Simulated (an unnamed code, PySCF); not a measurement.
CH₄Cl₂FNSi, SMILES N[Si](Cl)(Cl)CF. Atoms are numbered in the order given.

```xyz
10

N     -1.3402    -1.2131    -0.5974
Si    -0.1497    -0.1239    -0.0534
Cl     0.0613     1.6041    -1.2072
Cl    -0.6897     0.4504     1.8551
C      1.5726    -0.8929    -0.0822
F      1.6093    -2.0557     0.6680
H     -2.3091    -1.1086    -0.3142
H     -1.2458    -1.7096    -1.4777
H      1.8639    -1.1180    -1.1257
H      2.3108    -0.1719     0.3119
```
Charge 0, spin multiplicity 1.

Coordinates come from a B3LYP-D3(BJ)/def2-SVP optimisation. This is a generated structure with no PubChem entry under its InChIKey; it may be hypothetical. One conformer was computed; it need not be the lowest.

Two levels are set side by side: PBE-D3(BJ)/def2-SVP (unnamed code) and B3LYP-D3(BJ)/def2-SVP (unnamed code). Each level has its own optimised geometry; the coordinates shown are those of the second. Frequencies come from the Hessian of PySCF at each geometry. Differences are taken from unrounded values.

```tsv
quantity	B3LYP-D3(BJ)	PBE-D3(BJ)	PBE-D3(BJ) minus B3LYP-D3(BJ)
mean bond length (Å)	1.485	1.493	0.008
bond N1–Si2 (Å)	1.703	1.715	0.013
bond Si2–Cl3 (Å)	2.089	2.096	0.007
bond Si2–Cl4 (Å)	2.065	2.070	0.005
bond Si2–C5 (Å)	1.886	1.895	0.009
bond C5–F6 (Å)	1.384	1.387	0.003
bond N1–H7 (Å)	1.015	1.023	0.008
bond N1–H8 (Å)	1.015	1.023	0.008
bond C5–H9 (Å)	1.107	1.116	0.009
bond C5–H10 (Å)	1.105	1.114	0.009
highest harmonic wavenumber (cm⁻¹)	3675	3597	-79
mean harmonic wavenumber (cm⁻¹)	1089	1062	-27
zero-point energy (kcal/mol)	37.37	36.43	-0.93
```

Exact exchange shortens and stiffens bonds; PBE has none. Differences between two approximate levels are no errors against the true value.
